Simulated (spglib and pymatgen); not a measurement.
This cell was written in a non-standard basis with a shifted origin.

```xyz
5
Lattice="-4.1281 0.0000 4.1281 4.1281 0.0000 0.0000 -4.1281 4.1281 0.0000" Properties=species:S:1:pos:R:3 pbc="T T T"
C     -0.5481     1.7380     2.7372
Ho    -2.6122     3.8021     0.6731
Ru    -4.6762     3.8021     2.7372
Ru    -2.6122     1.7380     2.7372
Ru    -0.5481     1.7380     0.6731
```

Q: Determine the space group and list the independent atoms.

A: Cubic, point group m-3m, Pearson symbol cP5, anti-perovskite structure; the primitive cell holds 5 atoms. Sites, in one of the equivalent choices of origin:

Space group Pm-3m (No. 221); a = b = c = 4.128 Å, α = β = γ = 90.00°

```
atom  site  symmetry       x       y       z
----  ----  --------  ------  ------  ------
Ho      1b      m-3m  0.5000  0.5000  0.5000
Ru      3d    4/mm.m  0.0000  0.0000  0.5000
C       1a      m-3m  0.0000  0.0000  0.0000
```

Structure: Materials Project mp-1206820, relaxed with DFT. (spglib and pymatgen; tolerance 0.01 Å.)
